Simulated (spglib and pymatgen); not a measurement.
Total pair distribution g(r) of the ideal crystal, all pairs weighted alike, broadened by a Gaussian of σ = 0.08 Å:

```
r (Å) | g(r)
      1.7 |  0.00
      1.8 | # 0.16
      1.9 | ############ 1.44
      2.0 | ############################## 3.72
      2.1 | ######################## 2.93
      2.2 | ##### 0.66
      2.3 |  0.05
      2.4 | # 0.14
      2.5 | #### 0.46
      2.6 | ### 0.39
      2.7 | #### 0.52
      2.8 | ########### 1.34
      2.9 | ################### 2.34
      3.0 | ################ 1.97
      3.1 | ########## 1.20
      3.2 | ######### 1.17
      3.3 | ###### 0.75
      3.4 | ####### 0.90
      3.5 | ############ 1.44
      3.6 | ########## 1.18
      3.7 | ####### 0.91
      3.8 | ####### 0.91
      3.9 | #### 0.45
      4.0 | ##### 0.58
      4.1 | ######## 0.94
      4.2 | ###### 0.78
      4.3 | ##### 0.61
      4.4 | ### 0.32
      4.5 | ### 0.38
      4.6 | ######## 0.99
      4.7 | ############### 1.89
      4.8 | ############# 1.67
      4.9 | ########## 1.28
      5.0 | ########### 1.35
      5.1 | ######### 1.12
      5.2 | ###### 0.77
      5.3 | ##### 0.67
      5.4 | ######### 1.15
      5.5 | ########## 1.23
      5.6 | ######## 0.94
      5.7 | ######## 1.02
      5.8 | ######### 1.15
      5.9 | ####### 0.88
      6.0 | ####### 0.88
```

Q: Pick the candidate that matches the pair distribution.
A) K(IrO2)4, I4/m (No. 87), a = b = 10.0881 Å, c = 3.2134 Å, α = β = γ = 90.00°
B) KTlO2, R-3m, hexagonal axes (No. 166), a = b = 3.4535 Å, c = 18.3067 Å, α = β = 90.00°, γ = 120.00°
C) KIO3, R3m, hexagonal axes (No. 160), a = b = 6.2032 Å, c = 7.8644 Å, α = β = 90.00°, γ = 120.00°
D) KCrO2, R-3m, hexagonal axes (No. 166), a = b = 3.0617 Å, c = 17.8064 Å, α = β = 90.00°, γ = 120.00°

A: A, K(IrO2)4, I4/m (No. 87), a = b = 10.0881 Å, c = 3.2134 Å, α = β = γ = 90.00°

Other candidates: KCrO2, DFT-relaxed, Materials Project mp-546552; KTlO2, DFT-relaxed, Materials Project mp-8175; KIO3, DFT-relaxed, Materials Project mp-552729.

Coordinates from mp-1103777 of the Materials Project (computed, not measured). By spglib and pymatgen, symprec 0.01 Å.
